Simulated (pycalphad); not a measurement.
All values are pycalphad results on the COST 507 light-alloy database (1999) (1 atm), not direct measurements. The database dates from 1999; later assessments differ in places, in temperatures and in the compounds included.

Molar enthalpy of Zn-38.32Sn (at.%) in equilibrium (SER reference):

```tsv
T (K)	H (kJ/mol)	phases
900	27.54	liquid
860	26.41	liquid
820	25.28	liquid
780	24.15	liquid
740	23.03	liquid
700	21.90	liquid
660	20.78	liquid
640	20.23	liquid
620	18.27	liquid + hcp (Zn)
580	14.24	liquid + hcp (Zn)
540	11.70	liquid + hcp (Zn)
500	9.67	hcp (Zn) + liquid
460	4.40	hcp (Zn) + bct (Sn)
440	3.83	hcp (Zn) + bct (Sn)
420	3.28	hcp (Zn) + bct (Sn)
380	2.18	hcp (Zn) + bct (Sn)
340	1.11	hcp (Zn) + bct (Sn)
300	0.05	hcp (Zn) + bct (Sn)
```

Cooling from 640 K to 460 K, across the freezing range, releases 15.8 kJ/mol, or 184 J/g. The slope is 28 J/(mol K) in the liquid and 28 J/(mol K) just below the solidus, where it includes any heat of precipitation. Liquidus 629 K, solidus 472 K. Changes were sought between steps of 20 K, so a narrower field can be missed.
